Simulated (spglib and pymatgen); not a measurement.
**HoCoSi: a form to analyse**

This cell was written in a non-standard basis with a shifted origin.

```
CELL_PARAMETERS angstrom
      6.86328     0.00000     0.00000
      0.00000     4.18980     6.81872
      0.00000     0.00000     6.81872
ATOMIC_POSITIONS crystal
  Co 0.25751 0.59826 0.52949
  Co 0.75751 0.59826 0.89369
  Co 0.05826 0.09826 0.52949
  Co 0.55826 0.09826 0.89369
  Ho 0.42934 0.59826 0.15261
  Ho 0.88643 0.09826 0.15261
  Ho 0.38643 0.09826 0.27057
  Ho 0.92934 0.59826 0.27057
  Si 0.21363 0.09826 0.85603
  Si 0.60214 0.59826 0.56715
  Si 0.10214 0.59826 0.85603
  Si 0.71363 0.09826 0.56715
```

**Question.** What is the symmetry of this crystal? Give space group, standard cell and sites.

**Answer.** Orthorhombic, point group mmm, Pearson symbol oP12; the primitive cell holds 12 atoms. Sites, in one of the equivalent choices of origin:

Space group Pnma (No. 62); a = 6.8633 Å, b = 4.1898 Å, c = 6.8187 Å, α = 90.00°, β = 90.00°, γ = 90.00°

```tsv
atom	site	symmetry	x	y	z
Ho	4c	.m.	0.0215	0.2500	0.8090
Co	4c	.m.	0.3496	0.2500	0.0679
Si	4c	.m.	0.1943	0.2500	0.3944
```

The structure is the DFT-relaxed one (GGA, GGA+U or r2SCAN) of Materials Project entry mp-510688. By spglib and pymatgen, symprec 0.01 Å.
